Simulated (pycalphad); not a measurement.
All values are pycalphad results on the COST 507 light-alloy database (1999) (1 atm), not direct measurements. The database dates from 1999; later assessments differ in places, in temperatures and in the compounds included. Diffusion is slow at the low end, where real alloys seldom reach equilibrium.

Problem. How does the equilibrium phase assembly of Zn-4.27Cu (at.%) change on cooling from 850 K to 310 K?

Solution. 
```
T (K)     phases above     phases below
-----  ---------------  ---------------
766.9           LIQUID  HCP_A3 + LIQUID
694.4  HCP_A3 + LIQUID  HCP_A3 + HCP_ZN
```
Changes were sought between steps of 20 K, so a narrower field can be missed.

HCP_A3 is hcp; HCP_ZN is hcp (Zn). In Cu-Zn the hcp model also describes the ε phase near CuZn₄.
